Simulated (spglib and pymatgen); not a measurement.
# Li3Ag: a form to analyse

```cif
data_Ag2Li6
_chemical_formula_sum 'Li6 Ag2'
_space_group_name_H-M_alt 'I4/mmm'
_space_group_IT_number 139
_space_group_name_Hall '-I 4 2'
_cell_length_a 4.21825
_cell_length_b 4.21825
_cell_length_c 7.33717
_cell_angle_alpha 90.000
_cell_angle_beta 90.000
_cell_angle_gamma 90.000
loop_
_atom_site_label
_atom_site_type_symbol
_atom_site_symmetry_multiplicity
_atom_site_Wyckoff_symbol
_atom_site_fract_x
_atom_site_fract_y
_atom_site_fract_z
_atom_site_occupancy
Li1 Li 4 d 0.00000 0.50000 0.25000 1
Li2 Li 2 b 0.00000 0.00000 0.50000 1
Ag1 Ag 2 a 0.00000 0.00000 0.00000 1
```

### Question
Compute the powder pattern for Cu Kα radiation (λ = 1.54184 Å).

### Answer
Simulated powder pattern, Cu Kα, λ = 1.54184 Å (kinematic, ideal powder, no thermal factors, no anomalous dispersion; the 30 strongest lines at most, above 1 %, up to 2θ = 90°):

```json
[
 {"2θ (°)": "24.26", "d (Å)": "3.669", "I/Imax (%)": "25", "hkl": "(002)"},
 {"2θ (°)": "24.34", "d (Å)": "3.657", "I/Imax (%)": "100", "hkl": "(101)"},
 {"2θ (°)": "29.96", "d (Å)": "2.983", "I/Imax (%)": "30", "hkl": "(110)"},
 {"2θ (°)": "38.91", "d (Å)": "2.314", "I/Imax (%)": "41", "hkl": "(112)"},
 {"2θ (°)": "42.74", "d (Å)": "2.116", "I/Imax (%)": "22", "hkl": "(103)"},
 {"2θ (°)": "42.88", "d (Å)": "2.109", "I/Imax (%)": "15", "hkl": "(200)"},
 {"2θ (°)": "49.70", "d (Å)": "1.834", "I/Imax (%)": "4.9", "hkl": "(004)"},
 {"2θ (°)": "49.87", "d (Å)": "1.828", "I/Imax (%)": "14", "hkl": "(202)"},
 {"2θ (°)": "49.92", "d (Å)": "1.827", "I/Imax (%)": "27", "hkl": "(211)"},
 {"2θ (°)": "59.13", "d (Å)": "1.562", "I/Imax (%)": "7.9", "hkl": "(114)"},
 {"2θ (°)": "62.14", "d (Å)": "1.494", "I/Imax (%)": "14", "hkl": "(213)"},
 {"2θ (°)": "62.25", "d (Å)": "1.491", "I/Imax (%)": "4.8", "hkl": "(220)"},
 {"2θ (°)": "67.59", "d (Å)": "1.386", "I/Imax (%)": "5.2", "hkl": "(105)"},
 {"2θ (°)": "67.70", "d (Å)": "1.384", "I/Imax (%)": "7.4", "hkl": "(204)"},
 {"2θ (°)": "67.84", "d (Å)": "1.382", "I/Imax (%)": "5.1", "hkl": "(222)"},
 {"2θ (°)": "67.87", "d (Å)": "1.381", "I/Imax (%)": "5.1", "hkl": "(301)"},
 {"2θ (°)": "70.61", "d (Å)": "1.334", "I/Imax (%)": "4.6", "hkl": "(310)"},
 {"2θ (°)": "75.90", "d (Å)": "1.254", "I/Imax (%)": "11", "hkl": "(312)"},
 {"2θ (°)": "78.46", "d (Å)": "1.219", "I/Imax (%)": "3.4", "hkl": "(303)"},
 {"2θ (°)": "83.45", "d (Å)": "1.158", "I/Imax (%)": "5.8", "hkl": "(215)"},
 {"2θ (°)": "83.55", "d (Å)": "1.157", "I/Imax (%)": "4.1", "hkl": "(224)"},
 {"2θ (°)": "83.71", "d (Å)": "1.155", "I/Imax (%)": "5.8", "hkl": "(321)"},
 {"2θ (°)": "85.90", "d (Å)": "1.131", "I/Imax (%)": "3.9", "hkl": "(116)"}
]
```

Coordinates from mp-976408 of the Materials Project (computed, not measured). Analysis: spglib and pymatgen, 0.01 Å.
